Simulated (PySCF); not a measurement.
Gas-phase reaction: BCl₃ + 3 H₂ + 2 B ⇌ 3 BH₂Cl

Energies from PySCF, thermal terms from the rigid-rotor harmonic-oscillator model, ideal gas at 1 bar. † marks an energy on the PBE0/def2-TZVP geometry and frequencies; other levels use their own. MP2 and CCSD(T) freeze the core. Open shells (unrestricted): B (multiplicity 2); the rest are closed-shell singlets. Spin-orbit splitting is ignored; it lowers the true energy and changes the entropy of B. BH₂Cl: computed as isolated molecules; such fragments, hydroxides, amides, oligomers or adducts are transient or little studied in the gas. MP2 isn't extrapolated to the basis-set limit. CCSD(T) isn't extrapolated to the basis-set limit.

```tsv
level	ΔH°(298 K), kJ
BLYP/def2-TZVP†	___
CCSD(T)/def2-SVP†	___
HF/def2-TZVP†	-888
M06-2X/def2-TZVP†	___
MP2/def2-TZVPP†	-994
PBE0/def2-QZVP†	-1026
PBE0/def2-TZVP	-1025
```

**Question.** What belongs in the gaps?

**Answer.** 
- BLYP/def2-TZVP†, ΔH°(298 K), kJ: -978
- CCSD(T)/def2-SVP†, ΔH°(298 K), kJ: -963
- M06-2X/def2-TZVP†, ΔH°(298 K), kJ: -1010
